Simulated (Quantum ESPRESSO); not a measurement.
**A self-consistent single point of LiI (Fm-3m, 2 atoms in the cell) with Quantum ESPRESSO**

Computed with PBE, SSSP 1.1.2 efficiency (PBE) pseudopotentials (plane waves; Quantum ESPRESSO 7.5).

Input as run:

```fortran
&CONTROL
   calculation = 'scf'
   prefix = 'scf'
   outdir = './work'
   pseudo_dir = './'
   tprnfor = .true.
   tstress = .true.
/
&SYSTEM
   ibrav = 0
   nat = 2
   ntyp = 2
   ecutwfc = 40
   ecutrho = 320
   occupations = 'smearing'
   smearing = 'fd'
   degauss = 0.0036749
/
&ELECTRONS
   conv_thr = 1.0d-8
   mixing_beta = 0.4
/
ATOMIC_SPECIES
Li     6.9400  li_pbe_v1.4.uspp.F.UPF
I    126.9045  I.pbe-n-kjpaw_psl.0.2.UPF
ATOMIC_POSITIONS {angstrom}
Li    0.0000000000    0.0000000000    0.0000000000
I     3.0250500000    3.0250500000    3.0250500000
K_POINTS {automatic}
7 7 7  0 0 0
CELL_PARAMETERS {bohr}
   0.0000000000     5.7165160133     5.7165160133
   5.7165160133     0.0000000000     5.7165160133
   5.7165160133     5.7165160133     0.0000000000
```

Output, abridged:

```
     Message from routine setup:
     using ibrav=0 with symmetry is DISCOURAGED, use correct ibrav instead
     G-vector sticks info
     --------------------
     sticks:   dense  smooth     PW     G-vecs:    dense   smooth      PW
     Sum        1429     721    211                35989    12675    2109

     bravais-lattice index     =            0
     lattice parameter (alat)  =       8.0844  a.u.
     unit-cell volume          =     373.6150 (a.u.)^3
     number of atoms/cell      =            2
     number of atomic types    =            2
     number of electrons       =        10.00
     number of Kohn-Sham states=            9
     kinetic-energy cutoff     =      40.0000  Ry
     charge density cutoff     =     320.0000  Ry
     scf convergence threshold =      1.0E-08
     mixing beta               =       0.4000
     number of iterations used =            8  plain     mixing
     Exchange-correlation= SLA  PW   PBX  PBC
                           (   1   4   3   4   0   0   0)

     crystal axes: (cart. coord. in units of alat)
               a(1) = (   0.000000   0.707107   0.707107 )
               a(2) = (   0.707107   0.000000   0.707107 )
               a(3) = (   0.707107   0.707107   0.000000 )

     reciprocal axes: (cart. coord. in units 2 pi/alat)
               b(1) = ( -0.707107  0.707107  0.707107 )
               b(2) = (  0.707107 -0.707107  0.707107 )
               b(3) = (  0.707107  0.707107 -0.707107 )

     ./li_pbe_v1.4.uspp.F.UPF
     Pseudo is Ultrasoft, Zval =  3.0
     Using radial grid of  751 points,  5 beta functions with:
     Q(r) pseudized with 10 coefficients,  rinner =    1.150   1.150   1.150

     ./I.pbe-n-kjpaw_psl.0.2.UPF
     Pseudo is Projector augmented-wave + core cor, Zval =  7.0
     Shape of augmentation charge: PSQ
     Using radial grid of 1247 points,  4 beta functions with:
     Q(r) pseudized with 0 coefficients

     atomic species   valence    mass     pseudopotential
     Li                3.00     6.94000     Li( 1.00)
     I                 7.00   126.90450     I ( 1.00)

     48 Sym. Ops., with inversion, found

   Cartesian axes

     site n.     atom                  positions (alat units)
         1        Li     tau(   1) = (   0.0000000   0.0000000   0.0000000  )
         2        I      tau(   2) = (   0.7071068   0.7071068   0.7071068  )

     number of k points=    20  Fermi-Dirac smearing, width (Ry)=  0.0037
                       cart. coord. in units 2pi/alat
        k(    1) = (   0.0000000   0.0000000   0.0000000), wk =   0.0058309
        k(    2) = (   0.1010153   0.1010153  -0.1010153), wk =   0.0466472
        k(    3) = (   0.2020305   0.2020305  -0.2020305), wk =   0.0466472
   [... 17 lines left out ...]

     Dense  grid:    35989 G-vectors     FFT dimensions: (  48,  48,  48)

     Smooth grid:    12675 G-vectors     FFT dimensions: (  36,  36,  36)

     Initial potential from superposition of free atoms

     starting charge       9.5492, renormalised to      10.0000

     Self-consistent Calculation

     iteration #  1     ecut=    40.00 Ry     beta= 0.40
     Davidson diagonalization with overlap
     ethr =  1.00E-02,  avg # of iterations =  4.8

     Threshold (ethr) on eigenvalues was too large:
     Diagonalizing with lowered threshold

     Davidson diagonalization with overlap
     ethr =  1.72E-04,  avg # of iterations =  3.9

     total energy              =    -393.56388311 Ry
     estimated scf accuracy    <       0.01813031 Ry

     iteration #  2     ecut=    40.00 Ry     beta= 0.40
     Davidson diagonalization with overlap
     ethr =  1.81E-04,  avg # of iterations =  1.0

     total energy              =    -393.56074527 Ry
     estimated scf accuracy    <       0.00512532 Ry

     iteration #  3     ecut=    40.00 Ry     beta= 0.40
     Davidson diagonalization with overlap
     ethr =  5.13E-05,  avg # of iterations =  2.0

     total energy              =    -393.56133678 Ry
     estimated scf accuracy    <       0.00007389 Ry

   [... 4 blocks of this kind left out ...]

     iteration #  8     ecut=    40.00 Ry     beta= 0.40
     Davidson diagonalization with overlap
     ethr =  1.99E-10,  avg # of iterations =  5.5

     total energy              =    -393.56140410 Ry
     estimated scf accuracy    <       0.00000002 Ry

     iteration #  9     ecut=    40.00 Ry     beta= 0.40
     Davidson diagonalization with overlap
     ethr =  1.99E-10,  avg # of iterations =  1.9

     End of self-consistent calculation

          k = 0.0000 0.0000 0.0000 (  1639 PWs)   bands (ev):

   -43.0063  -9.2348   2.3416   2.3416   2.3416   6.5323  10.5794  10.5795
    10.5795

          k = 0.1010 0.1010-0.1010 (  1576 PWs)   bands (ev):

   -43.0062  -9.1505   1.5881   2.2862   2.2862   7.1220  10.0515  10.3275
    10.3275

   [... 18 blocks of this kind left out ...]

     the Fermi energy is     4.2460 ev

!    total energy              =    -393.56140410 Ry
     estimated scf accuracy    <          3.3E-10 Ry
     smearing contrib. (-TS)   =       0.00000000 Ry
     internal energy E=F+TS    =    -393.56140410 Ry

     The total energy is F=E-TS. E is the sum of the following terms:
     one-electron contribution =      -6.24601752 Ry
     hartree contribution      =       5.66015659 Ry
     xc contribution           =     -45.18574288 Ry
     ewald contribution        =     -27.26230284 Ry
     one-center paw contrib.   =    -320.52749745 Ry

     convergence has been achieved in   9 iterations

     Forces acting on atoms (cartesian axes, Ry/au):

     atom    1 type  1   force =     0.00000000    0.00000000    0.00000000
     atom    2 type  2   force =    -0.00000000   -0.00000000   -0.00000000

     Total force =     0.000000     Total SCF correction =     0.000000

          total   stress  (Ry/bohr**3)                   (kbar)     P=       -3.15
  -0.00002142   0.00000000  -0.00000000           -3.15        0.00       -0.00
   0.00000000  -0.00002142   0.00000000            0.00       -3.15        0.00
  -0.00000000   0.00000000  -0.00002142           -0.00        0.00       -3.15

   JOB DONE.
```

The run converged in 9 iterations.

The starting cell has typed, rounded lattice constants, without a prior relaxation at this level. Its lattice was rescaled by up to half a per cent.
